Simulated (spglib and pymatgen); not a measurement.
## Na₃HoCl₆: one structure

Space group P2₁/c (No. 14); a = 6.805 Å, b = 7.235 Å, c = 12.078 Å, α = γ = 90.00°, β = 123.44°

```json
[
 {"atom": "Na", "site": "2b", "symmetry": "-1", "x": "0.5000", "y": "0.5000", "z": "0.5000"},
 {"atom": "Na", "site": "4e", "symmetry": "1", "x": "0.7151", "y": "0.4218", "z": "0.2400"},
 {"atom": "Ho", "site": "2c", "symmetry": "-1", "x": "0.0000", "y": "0.0000", "z": "0.5000"},
 {"atom": "Cl", "site": "4e", "symmetry": "1", "x": "0.1004", "y": "0.5647", "z": "0.2404"},
 {"atom": "Cl", "site": "4e", "symmetry": "1", "x": "0.2483", "y": "0.1940", "z": "0.0793"},
 {"atom": "Cl", "site": "4e", "symmetry": "1", "x": "0.3809", "y": "0.6796", "z": "0.0646"}
]
```

Problem. Treat the ions as point charges Na +1, Ho +3, Cl -1: what are the Madelung potentials and the lattice sum per formula unit?

Solution. Ewald energy -74.96 eV per Na3HoCl6 (-7232 kJ/mol). Potentials: Na (2b) -10.49 V, Na (4e) -9.06 V, Ho (2c) -21.82 V, Cl (4e at 0.100, 0.565, 0.240) 9.33 V, Cl (4e at 0.248, 0.194, 0.079) 9.17 V, Cl (4e at 0.381, 0.680, 0.065) 9.43 V (zero of potential: the cell average). This is the point-charge term alone, without repulsion, polarisation or covalency.

Structure: Materials Project mp-29836, relaxed with DFT. (spglib and pymatgen; tolerance 0.01 Å.)
